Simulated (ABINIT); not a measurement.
Planning a run of ABINIT 10.8.3 on TePb (Fm-3m). The input:

```
acell 3*1.0 Angstrom
rprim 
  -0.000000000000 3.231000000000 3.231000000000
  3.231000000000 0.000000000000 3.231000000000
  3.231000000000 3.231000000000 0.000000000000
ntypat 2
znucl 52 82
natom 2
typat 1 2
xred 
  0.500000000000 0.500000000000 0.500000000000
  0.000000000000 -0.000000000000 -0.000000000000
pp_dirpath "pseudos"
pseudos "Te.upf, Pb.upf"
ecut 39
ngkpt 4 4 4
nshiftk 1
shiftk 0 0 0
kptopt 1
chksymbreak 0
istwfk *1
occopt 1
irdwfk 1
optdriver 4
nband 269
gwcalctyp 0
ecutsigx 39
symsigma 1
nkptgw 2
kptgw 
  0.5000000000 0.0000000000 0.0000000000
  0.0000000000 0.0000000000 0.0000000000
bdgw 
  21 26
  21 26
ecuteps 7.2
irdscr 1
ppmodel 1
indata_prefix "in"
outdata_prefix "out"
tmpdata_prefix "tmp"
```

```sh
OMP_NUM_THREADS=1 mpirun -n 8 abinit run.abi > log
```

Q: Estimate wall time and host memory on 8 MPI ranks of Arm Neoverse N1, shared host.

It took 69 s; on shared hardware allow 34 s to 2.3 min. Peak host memory was 3.4 GiB.

[Paths, hosts, dates, memory and timing lines, banners, echoed tables and standing remarks are left out of the program output.]

[Logs are printed without paths, hosts, clocks, repeated set-up lines and the standing remarks that a program may print on its own settings, such as how far it seeks lower states.]

[Runs of the session that timed out or met a known fault of the program may be left out.]

[Hosts, paths, dates, database ids (printed as entryN), source tags and the programs' standing remarks are cut or masked in the printed files.]

[G0W0 gaps are taken among the corrected bands and points alone; a level outside them can change the order at an edge.]

[Where the unnamed code stands beside ABINIT at settings called matched, ABINIT's density can come from a denser mesh and the files from another edition; pairs whose starting gaps differed by over 0.03 eV were left out, so agreement reads better than it is.]
